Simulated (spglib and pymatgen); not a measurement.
## ScAl$_{2}$Ni: one structure

Space group Cmcm (No. 63); a = 3.9925 Å, b = 9.4840 Å, c = 6.6654 Å, α = β = γ = 90.00°

```json
[
 {"atom": "Sc", "site": "4c", "symmetry": "m2m", "x": "0.0000", "y": "0.5663", "z": "0.2500"},
 {"atom": "Al", "site": "8f", "symmetry": "m..", "x": "0.0000", "y": "0.1483", "z": "0.5515"},
 {"atom": "Ni", "site": "4c", "symmetry": "m2m", "x": "0.0000", "y": "0.2898", "z": "0.2500"}
]
```

**Question.** List the strongest reflections for neutron radiation (λ = 1.5401 Å).

**Answer.** Simulated powder pattern, neutron, λ = 1.5401 Å (kinematic, ideal powder, no thermal factors, coherent scattering alone; the 30 strongest lines at most, above 1 %, up to 2θ = 90°):

```json
[
 {"2θ (°)": "24.16", "I/Imax (%)": "28", "hkl": "(110)"},
 {"2θ (°)": "26.72", "I/Imax (%)": "37", "hkl": "(002)"},
 {"2θ (°)": "36.33", "I/Imax (%)": "82", "hkl": "(112)"},
 {"2θ (°)": "38.72", "I/Imax (%)": "100", "hkl": "(131)"},
 {"2θ (°)": "40.33", "I/Imax (%)": "57", "hkl": "(041)"},
 {"2θ (°)": "45.01", "I/Imax (%)": "8.9", "hkl": "(023)"},
 {"2θ (°)": "45.38", "I/Imax (%)": "41", "hkl": "(200)"},
 {"2θ (°)": "45.56", "I/Imax (%)": "13", "hkl": "(132)"},
 {"2θ (°)": "47.77", "I/Imax (%)": "16", "hkl": "(113)"},
 {"2θ (°)": "53.44", "I/Imax (%)": "21", "hkl": "(202)"},
 {"2θ (°)": "55.05", "I/Imax (%)": "21", "hkl": "(004)"},
 {"2θ (°)": "55.48", "I/Imax (%)": "41", "hkl": "(133)"},
 {"2θ (°)": "56.72", "I/Imax (%)": "21", "hkl": "(043)"},
 {"2θ (°)": "60.97", "I/Imax (%)": "19", "hkl": "(114)"},
 {"2θ (°)": "62.31", "I/Imax (%)": "56", "hkl": "(241)"},
 {"2θ (°)": "65.26", "I/Imax (%)": "12", "hkl": "(062)"},
 {"2θ (°)": "65.83", "I/Imax (%)": "9.7", "hkl": "(223)"},
 {"2θ (°)": "67.38", "I/Imax (%)": "8.2", "hkl": "(242)"},
 {"2θ (°)": "69.16", "I/Imax (%)": "17", "hkl": "(153)"},
 {"2θ (°)": "73.77", "I/Imax (%)": "38", "hkl": "(170)"},
 {"2θ (°)": "74.02", "I/Imax (%)": "27", "hkl": "(204)"},
 {"2θ (°)": "75.45", "I/Imax (%)": "28", "hkl": "(243)"},
 {"2θ (°)": "77.85", "I/Imax (%)": "25", "hkl": "(312)"},
 {"2θ (°)": "79.34", "I/Imax (%)": "33", "hkl": "(331)"},
 {"2θ (°)": "80.05", "I/Imax (%)": "23", "hkl": "(172)"},
 {"2θ (°)": "81.98", "I/Imax (%)": "37", "hkl": "(135)"},
 {"2θ (°)": "83.01", "I/Imax (%)": "24", "hkl": "(045)"},
 {"2θ (°)": "83.05", "I/Imax (%)": "17", "hkl": "(262)"},
 {"2θ (°)": "87.17", "I/Imax (%)": "13", "hkl": "(082)"},
 {"2θ (°)": "87.76", "I/Imax (%)": "12", "hkl": "(006)"}
]
```

Coordinates from mp-12781 of the Materials Project (computed, not measured). Worked out with spglib and pymatgen to 0.01 Å.
